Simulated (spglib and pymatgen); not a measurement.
```cif
data_Nb8Si4Te16
_chemical_formula_sum 'Nb8 Si4 Te16'
_space_group_name_H-M_alt 'P21/c'
_space_group_IT_number 14
_space_group_name_Hall '-P 2ybc'
_cell_length_a 6.39442
_cell_length_b 7.97734
_cell_length_c 15.51106
_cell_angle_alpha 90.000
_cell_angle_beta 106.239
_cell_angle_gamma 90.000
loop_
_atom_site_label
_atom_site_type_symbol
_atom_site_symmetry_multiplicity
_atom_site_Wyckoff_symbol
_atom_site_fract_x
_atom_site_fract_y
_atom_site_fract_z
_atom_site_occupancy
Nb1 Nb 4 e 0.64690 0.46320 0.24988 1
Nb2 Nb 4 e 0.14667 0.28804 0.24993 1
Si1 Si 4 e 0.24991 0.62548 0.24962 1
Te1 Te 4 e 0.11237 0.01815 0.37667 1
Te2 Te 4 e 0.38787 0.23326 0.12369 1
Te3 Te 4 e 0.05923 0.51761 0.37637 1
Te4 Te 4 e 0.55906 0.23402 0.37661 1
```

### Question
Which lines does a powder of this crystal give with Co Kα radiation (λ = 1.79026 Å)?

### Answer
Simulated powder pattern, Co Kα, λ = 1.79026 Å (kinematic, ideal powder, no thermal factors, no anomalous dispersion; the 30 strongest lines at most, above 1 %, up to 2θ = 90°):

```
2θ (°)  I/Imax (%)             hkl
------  ----------  --------------
13.81          100           (002)
20.79           10        (-1 1 1)
21.20          8.9           (110)
27.82           31           (004)
31.05           59           (120)
32.06           10        (-1 2 2)
32.83           29        (-2 0 2)
33.46          9.4           (023)
36.08           54           (122)
37.56           19        (-2 0 4)
38.71           95        (-1 2 4)
40.38           39           (202)
42.28          8.5           (006)
42.55          8.2           (212)
43.77          8.1        (-2 1 5)
45.42           57           (124)
46.57           24        (-2 0 6)
49.05           19        (-1 2 6)
53.34           20  (040)+(-2 3 3)
56.14           10        (-1 4 1)
56.87           40        (-3 2 2)
57.48           31     (008)+(141)
61.22           13           (044)
61.79          9.6        (-1 2 8)
64.07           11        (-2 4 2)
68.97          9.8     (242)+(314)
73.47          7.4        (-2 4 6)
82.26           12           (048)
84.94           13       (-3 2 10)
85.41           13           (326)
```

Coordinates from mp-29072 of the Materials Project (computed, not measured). Analysis: spglib and pymatgen, 0.01 Å.
